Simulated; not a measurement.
Input for the program: R-CCSD(T)/aug-cc-pV(D+d)Z on PH3 (SMILES P). Files ending in .json are basis or fitting sets from the Basis Set Exchange.

Input for the program:
```yaml
crystal:
  periodic: [false, false, false]
  atoms:
    - {symbol: P, position_ang: [0.07020666, 0.08265394, 0.12188907]}
    - {symbol: H, position_ang: [-0.71456912, -0.96664229, 0.66022884]}
    - {symbol: H, position_ang: [-0.17766690, -0.29773530, -1.22451767]}
    - {symbol: H, position_ang: [1.27750538, -0.65327445, 0.20408377]}
basis:
  gaussian:
    orbitals: aug-cc-pV_D+d_Z.json
magnetization: {spin_polarized: false}
correlation: {method: ccsd_t, electrons: outside_noble_gas}
scf: {lower_state_search: off}
```

The log:

```
WARN dft: RAYON_NUM_THREADS=1 ignored (pool sized by the plan → 1); use --threads N
Functional definition: HF
these checks for a lower state are left out or cut short: stability, starts, cluster_reference, orbital_swaps, neighbouring_geometries, increment
integrals: 0.03 GiB planned
574 factors; integrals over basis functions are off by at most 9.2e-4 eV
mean field: 0.09 GiB planned
mean field evaluation 1: about -9318.6957 eV, gradient 9.6e0 eV
mean field evaluation 2: about -9318.6960 eV, gradient 9.6e0 eV
mean field evaluation 4: about -9319.2818 eV, gradient 9.3e-1 eV
mean field evaluation 8: about -9319.2891 eV, gradient 2.9e-4 eV
mean field -9319.28912281 eV, -342.4775584221 hartree, gradient 4.3e-7 eV, S^2 0.000000; 0 other end points of the search recorded, 0 dependent functions left out
5 core orbitals not correlated
reference -9319.28912281 eV, -342.4775584221 hartree; 4, 4 occupied and 50, 50 virtual orbitals, 574 factors
second order -3.86575708 eV of doubles, -0.00000000 eV of singles
coupled cluster: 0.10 GiB planned
cycle   1  -4.46328399 eV  change   -6.0e-1 eV  update   5.8e-2
cycle   2  -4.67259015 eV  change   -2.1e-1 eV  update   2.0e-2
cycle   3  -4.68202893 eV  change   -9.4e-3 eV  update   5.1e-3
cycle   4  -4.68076640 eV  change    1.3e-3 eV  update   1.6e-3
cycle   5  -4.68039113 eV  change    3.8e-4 eV  update   4.7e-4
cycle   6  -4.68034445 eV  change    4.7e-5 eV  update   1.3e-4
cycle   7  -4.68036053 eV  change   -1.6e-5 eV  update   4.4e-5
cycle   8  -4.68036560 eV  change   -5.1e-6 eV  update   1.4e-5
cycle   9  -4.68036256 eV  change    3.0e-6 eV  update   3.6e-6
perturbative correction -0.13005850 eV, -0.0047795616 hartree
Total energy: -9324.09954386 eV, -342.6543381353 hartree
Checks for a lower state left out: stability, starts, cluster_reference, orbital_swaps, neighbouring_geometries, increment
```

The run converged.

Cost: around 0.9 core-seconds (rough).
